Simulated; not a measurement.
The pair A = PH3 (SMILES P) (first 4 atoms), B = C2H6O (SMILES CCO); geometry from B3LYP-D3(BJ)/def2-TZVP.
(charge 0, multiplicity 1):
| atom | x (Å) | y (Å) | z (Å) |
|---|---|---|---|
| P | -1.2294 | -0.4333 | -0.0110 |
| H | -1.3532 | -0.6055 | -1.4169 |
| H | -1.4790 | 0.9585 | -0.0629 |
| H | 0.1771 | -0.2784 | -0.0646 |
| C | 0.4224 | -1.2170 | 3.5730 |
| C | 0.9064 | 0.1532 | 3.1333 |
| O | -0.1436 | 0.9735 | 2.6234 |
| H | 1.2600 | -1.8299 | 3.9137 |
| H | -0.0765 | -1.7317 | 2.7511 |
| H | -0.2850 | -1.1332 | 4.4030 |
| H | 1.4184 | 0.6619 | 3.9593 |
| H | 1.6213 | 0.0620 | 2.3143 |
| H | -0.8502 | 1.0076 | 3.2776 |

Cores are frozen in the correlated methods. MP2 and its Hartree–Fock in aug-cc-pV(T+d)Z are density fitted.

Programs: an electronic-structure code (Gaussian orbitals). Each number belongs to the level named beside it.

The counterpoise-corrected interaction energy is E(AB) − E(A in the pair's basis) − E(B in the pair's basis). Total energies (hartree):

```json
[
 {"level": "HF/aug-cc-pV(D+d)Z", "AB": "-496.5826013", "A in the pair's basis": "-342.4777596", "B in the pair's basis": "-154.1054752"},
 {"level": "MP2/aug-cc-pV(D+d)Z", "AB": "-497.2369475", "A in the pair's basis": "-342.6205153", "B in the pair's basis": "-154.6135752"},
 {"level": "HF/aug-cc-pV(T+d)Z", "AB": "-496.6346158", "A in the pair's basis": "-342.4905395", "B in the pair's basis": "-154.1447535"},
 {"level": "MP2/aug-cc-pV(T+d)Z", "AB": "-497.4255859", "A in the pair's basis": "-342.6641395", "B in the pair's basis": "-154.7580682"},
 {"level": "CCSD(T)/aug-cc-pV(D+d)Z", "AB": "-497.3236186", "A in the pair's basis": "-342.6552637", "B in the pair's basis": "-154.6657277"}
]
```

Problem. Work out the counterpoise-corrected interaction energy at the basis-set limit: extrapolate the MP2 correlation part as X⁻³, take Hartree–Fock from the larger set, and add the CCSD(T) − MP2 difference of aug-cc-pV(D+d)Z.

Solution. 
1. Differences (1 hartree = 627.509 kcal/mol): HF/aug-cc-pV(D+d)Z 0.398; MP2/aug-cc-pV(D+d)Z -1.793; HF/aug-cc-pV(T+d)Z 0.425; MP2/aug-cc-pV(T+d)Z -2.120; CCSD(T)/aug-cc-pV(D+d)Z -1.649.
2. Correlation parts, MP2 less HF: -2.190 in aug-cc-pV(D+d)Z (X = 2), -2.545 in aug-cc-pV(T+d)Z (X = 3).
3. Limit (3³·(-2.545) − 2³·(-2.190))/(3³ − 2³) = -2.694; with HF/aug-cc-pV(T+d)Z it gives -2.269.
4. CCSD(T) less MP2 in aug-cc-pV(D+d)Z: 0.144.
Result: -2.13 kcal/mol, against -1.79 at MP2/aug-cc-pV(D+d)Z. It is an estimate of this method's limit, not of the exact value.

The program is a quantum-chemistry and plane-wave code.
